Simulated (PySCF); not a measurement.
Gas-phase reaction: TaCl3NH + Cl2 + H → TaCl5 + NH2

Computed with PySCF (xtb for GFN2) and rigid-rotor harmonic-oscillator thermochemistry at 1 bar. † marks an energy on the PBE0/def2-TZVP geometry and frequencies; other levels use their own. Open shells (unrestricted): H (multiplicity 2), NH2 (multiplicity 2); the rest are closed-shell singlets. GFN2 has no spin-polarisation term. Ta: scalar-relativistic def2 core potential, no spin-orbit coupling. TaCl3NH: computed as isolated molecules; such fragments, hydroxides, amides, oligomers or adducts are transient or little studied in the gas.

GFN2-xTB gives ΔH°(298 K) = -327 kJ.

Task: What do HF/def2-TZVP†, LDA/def2-TZVP†, PBE/def2-TZVP† give?

Result: HF/def2-TZVP†: -331 kJ; LDA/def2-TZVP†: -298 kJ; PBE/def2-TZVP†: -284 kJ. For scale, ΔH°(298 K) is -327 kJ at this level, -303 kJ at ωB97M-V/def2-TZVP†, and runs from -334 to -277 kJ over the 17 levels computed († marks an energy on the PBE0/def2-TZVP geometry).
